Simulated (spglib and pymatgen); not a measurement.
Space group C2/c (No. 15); a = 5.6843 Å, b = 15.5629 Å, c = 6.3868 Å, α = γ = 90.00°, β = 113.97°

| atom | site | symmetry | x | y | z |
|---|---|---|---|---|---|
| Ca | 4e | 2 | 0.0000 | 0.1761 | 0.7500 |
| H | 8f | 1 | 0.0012 | 0.5906 | 0.0139 |
| H | 8f | 1 | 0.2040 | 0.4845 | 0.0093 |
| S | 4e | 2 | 0.0000 | 0.1703 | 0.2500 |
| O | 8f | 1 | 0.1834 | 0.4248 | 0.0466 |
| O | 8f | 1 | 0.1521 | 0.2257 | 0.1592 |
| O | 8f | 1 | 0.1731 | 0.1166 | 0.4458 |

Question: Expand the sites to the full conventional cell.

Answer: 48 atoms, in fractional coordinates:

```tsv
atom	x	y	z
Ca	0.0000	0.1761	0.7500
Ca	0.0000	0.8239	0.2500
Ca	0.5000	0.3239	0.2500
Ca	0.5000	0.6761	0.7500
H	0.0012	0.4094	0.5139
H	0.0012	0.5906	0.0139
H	0.4988	0.0906	0.4861
H	0.4988	0.9094	0.9861
H	0.5012	0.0906	0.0139
H	0.5012	0.9094	0.5139
H	0.9988	0.4094	0.9861
H	0.9988	0.5906	0.4861
H	0.2040	0.4845	0.0093
H	0.2040	0.5155	0.5093
H	0.2960	0.0155	0.9907
H	0.2960	0.9845	0.4907
H	0.7040	0.0155	0.5093
H	0.7040	0.9845	0.0093
H	0.7960	0.4845	0.4907
H	0.7960	0.5155	0.9907
S	0.0000	0.1703	0.2500
S	0.0000	0.8297	0.7500
S	0.5000	0.3297	0.7500
S	0.5000	0.6703	0.2500
O	0.1834	0.4248	0.0466
O	0.1834	0.5752	0.5466
O	0.3166	0.0752	0.9534
O	0.3166	0.9248	0.4534
O	0.6834	0.0752	0.5466
O	0.6834	0.9248	0.0466
O	0.8166	0.4248	0.4534
O	0.8166	0.5752	0.9534
O	0.1521	0.2257	0.1592
O	0.1521	0.7743	0.6592
O	0.3479	0.2743	0.8408
O	0.3479	0.7257	0.3408
O	0.6521	0.2743	0.6592
O	0.6521	0.7257	0.1592
O	0.8479	0.2257	0.3408
O	0.8479	0.7743	0.8408
O	0.1731	0.1166	0.4458
O	0.1731	0.8834	0.9458
O	0.3269	0.3834	0.5542
O	0.3269	0.6166	0.0542
O	0.6731	0.3834	0.9458
O	0.6731	0.6166	0.4458
O	0.8269	0.1166	0.0542
O	0.8269	0.8834	0.5542
```

Structure: Materials Project mp-753183, relaxed with DFT. (spglib and pymatgen; tolerance 0.01 Å.)
